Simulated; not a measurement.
Output of an unnamed-code run (abridged):

```
WARN basis.ecutwfc = 420 eV, the default
WARN dft: RAYON_NUM_THREADS=1 ignored (pool sized by the plan → 1); use --threads N
Pseudopotentials: kind: paw
Pseudopotential: Ru, paw, valence charge 16
Pseudopotential: Ti, paw, valence charge 12
Crystal: 8 atoms, lattice volume = 394.533 Å³
Basis set: ecut = 420 eV, 7669 PW (Γ)
Bands: 63, of which v1, the nominal top of the filled ones, is band 52 counted from 1 (51 counted from 0)
Symmetry: 8 space group operations
Space group: P4mm (ITA 99), of the structure as read, at distance tolerance 7.3e-5 Å
k-points: 10 of 49
PAW frozen core: Ru, regenerated for the run's functional, and the local potential with it
PAW frozen core: Ti, regenerated for the run's functional, and the local potential with it
Initial density: superposition of atomic densities (neutral atoms: chi_scale 0, normalization atom), corrected by the library's trained network
Initial wavefunctions: pseudopotential atomic-orbital guess
Eigensolver: davidson
Functional: x = slater, c = lda
SCF iter   1: F=—  HF=-26208.738620 eV  |F-HF|=—  |Δ(HF+E_count)|=         —  Δρ=1.57e-2  dr2=3.07e0  ethr=1.77e-3  ⟨swp⟩=8.9  Hψ=2560  notcnv=0
all-band conjugate gradients solve this SCF's bands
preconditioner: auto → LDOS
SCF iter   2: F=—  HF=-26208.635762 eV  |F-HF|=—  |Δ(HF+E_count)|=   1.03e-1  Δρ=6.01e-3  dr2=3.33e-1  ethr=1.77e-3  ⟨swp⟩=2.4  Hψ=746  notcnv=0  defer=1
SCF iter   3: F=—  HF=-26208.623451 eV  |F-HF|=—  |Δ(HF+E_count)|=   1.23e-2  Δρ=1.79e-3  dr2=2.79e-2  ethr=3.20e-4  ⟨swp⟩=2.3  Hψ=878  notcnv=0
SCF iter   4: F=—  HF=-26208.622830 eV  |F-HF|=—  |Δ(HF+E_count)|=   6.21e-4  Δρ=6.85e-4  dr2=6.01e-3  ethr=2.69e-5  ⟨swp⟩=2.1  Hψ=785  notcnv=0
SCF iter   5: F=—  HF=-26208.622704 eV  |F-HF|=—  |Δ(HF+E_count)|=   1.26e-4  Δρ=1.66e-4  dr2=2.22e-4  ethr=5.78e-6  ⟨swp⟩=1.7  Hψ=720  notcnv=0
SCF iter   6: F=—  HF=-26208.622704 eV  |F-HF|=—  |Δ(HF+E_count)|=   5.78e-7  Δρ=5.79e-5  dr2=3.13e-5  ethr=2.13e-7  ⟨swp⟩=3.4  Hψ=1357  notcnv=0
SCF iter   7: F=—  HF=-26208.622768 eV  |F-HF|=—  |Δ(HF+E_count)|=   6.39e-5  Δρ=2.87e-5  dr2=6.29e-6  ethr=3.01e-8  ⟨swp⟩=2.0  Hψ=695  notcnv=0
SCF iter   8: F=—  HF=-26208.622768 eV  |F-HF|=—  |Δ(HF+E_count)|=   1.87e-7  Δρ=8.68e-6  dr2=6.59e-7  ethr=6.05e-9  ⟨swp⟩=2.2  Hψ=728  notcnv=0
SCF iter   9: F=-26208.622769 eV  HF=-26208.622769 eV  |F-HF|=2.58e-8  |Δ(HF+E_count)|=   6.45e-8  Δρ=2.82e-6  dr2=4.44e-8  ethr=9.62e-11  ⟨swp⟩=13.2  Hψ=2502  notcnv=0
SCF 1 converged in 9 iterations: F = -26208.622769 eV  dr2 = 4.44e-8
SCF converged after 9 iterations
Free energy (F): -26208.622769 eV
Harris-Foulkes:  -26208.622769 eV  (|F-HF|=2.58e-8)
Internal energy: -26207.934121 eV  (E = F + TS)
E sigma→0 (E₀):  -26208.278445 eV
Entropy (-TS):   -0.688648 eV (-86.081 meV/atom)
Fermi energy:    2.645017 eV
--- Per-component energies (eV) ---
  E_band       = -2455.038949
  E_kinetic    = 2615.817084
  E_local      = -53817.562398  (includes V_loc(G=0)·N_el)
  E_nonlocal   = 777.495183
  E_hartree    = 25310.236088
  E_xc         = -932.734777
  E_vxc        = -1173.219093  (∫ρ·V_xc dr)
  E_paw        = -12675.773758  (= ΣΔE_a)
  E_vpaw       = -1478.049203  (= ΣTr[D̂ρ^β])
  E_aug_tail   = 0.000127  (compensation charges beyond the density's cutoff)
  E_ewald      = 12511.489259
  E_core_change = 3.099072  (= ΣΔE_core)
  E_smearing   = -0.688648  (= −TS)
  E_closure    = 0.000000  (closes the sum)
  Σ components = -26208.622769   (vs F -26208.622769, Δ=0.00e0)
--- Forces (eV/Å), atoms counted from 1 ---
  atom   1  Ru    -0.00000000     0.00000000    -3.90517279
  atom   2  Ru    -0.00000000     0.00000000    -0.09245608
  atom   3  Ti     0.00000000    -0.00000000    -0.88535018
  atom   4  Ti     0.00000000     0.00000000     0.14353800
  atom   5  Ti     0.00000000     0.00000000     0.14353800
  atom   6  Ti     0.00000000     0.00000000    -0.56779769
  atom   7  Ti     0.00000000     0.00000000     2.58185463
  atom   8  Ti    -0.00000000     0.00000000     2.58185463
  max |Σ_I F_I| component: 8.52e-6 eV/Å
--- Stress (GPa, compression-positive) ---
      -13.108849       0.000000      -0.000000
        0.000000     -13.108849       0.000000
       -0.000000       0.000000      -9.973367
  P = ⅓ Tr σ = -12.0637 GPa (-120.637 kbar)
  The stress holds the Pulay correction. Without it, at fixed plane waves, as pw.x and ABINIT print it: P = -12.0733 GPa
--- Band table (eV; the first three rows and the last of 10) ---
  k-point 0: bands = ["-69.6307", "-69.1446", "-54.2930", "-54.2545", "-54.2423", "-53.9295", "-53.9179", "-53.5706", "-39.6316", "-39.6316", "-39.6192", "-39.1858", "-39.1726", "-39.1726", "-30.8982", "-30.8813", "-30.8694", "-30.8414", "-30.8414", [...]
  k-point 1: bands = ["-69.6307", "-69.1446", "-54.2928", "-54.2538", "-54.2429", "-53.9290", "-53.9185", "-53.5709", "-39.6316", "-39.6316", "-39.6193", "-39.1859", "-39.1726", "-39.1726", "-30.8981", "-30.8828", "-30.8718", "-30.8411", "-30.8397", [...]
  k-point 2: bands = ["-69.6307", "-69.1446", "-54.2925", "-54.2520", "-54.2445", "-53.9274", "-53.9200", "-53.5715", "-39.6316", "-39.6314", "-39.6195", "-39.1860", "-39.1726", "-39.1726", "-30.8976", "-30.8861", "-30.8761", "-30.8405", "-30.8368", [...]
  k-point 9: bands = ["-69.6307", "-69.1446", "-54.2914", "-54.2483", "-54.2477", "-53.9240", "-53.9235", "-53.5732", "-39.6313", "-39.6313", "-39.6202", "-39.1864", "-39.1726", "-39.1726", "-30.8961", "-30.8953", "-30.8905", "-30.8341", "-30.8341", [...]
```

The structure:

```xyz
8
Lattice="4.8040 0.0000 0.0000 -4.8040 4.8040 0.0000 0.0000 0.0000 17.0954" Properties=species:S:1:pos:R:3 pbc="T T T"
Ru     0.0000     0.0000    11.0954
Ru     2.4020     2.4020     7.6984
Ti     2.4020     2.4020    11.0954
Ti     2.4020     0.0000     9.3969
Ti     0.0000     2.4020     9.3969
Ti     0.0000     0.0000     7.6984
Ti     0.0000     2.4020     6.0000
Ti     2.4020     0.0000     6.0000
```

### Question
Write an input that gives this output.

### Answer
Other spellings and defaults could give the same log, and not every line can be read from it. The input that was run (DFT, LDA (PW92), plane waves, default PAW files made with PBE):

Input for the unnamed code:
```yaml
# RuTi3
crystal:
  lattice:
    - [4.803987, 0.000000, 0.000000]
    - [-4.803987, 4.803987, 0.000000]
    - [0.000000, 0.000000, 17.095400]
  atoms:
    - { symbol: Ru, position: [0.000000, 0.000000, 0.649028] }
    - { symbol: Ru, position: [1.000000, 0.500000, 0.450320] }
    - { symbol: Ti, position: [1.000000, 0.500000, 0.649028] }
    - { symbol: Ti, position: [0.500000, 0.000000, 0.549674] }
    - { symbol: Ti, position: [0.500000, 0.500000, 0.549674] }
    - { symbol: Ti, position: [0.000000, 0.000000, 0.450320] }
    - { symbol: Ti, position: [0.500000, 0.500000, 0.350972] }
    - { symbol: Ti, position: [0.500000, 0.000000, 0.350972] }
kpoints:
  mp_grid: { grid: [7, 7, 1] }
hamiltonian:
  xc: lda
  pseudopotentials: { kind: paw }
scf:
  occupations: { method: fermi_dirac, width: 0.1 eV }
output:
  forces: true
  eigenvalues: true
  stress: true
```

The starting cell was generated: these elements placed on a structure prototype, without a prior relaxation; it need not be a known phase or ordering of this composition. The slab is cut from that crystal, and its faces are unrelaxed. Spin polarisation is off. The two faces of this cut differ, and no dipole correction was used. Forces in this geometry exceed 1 eV/Å.

The unnamed code is a program for electronic structure.
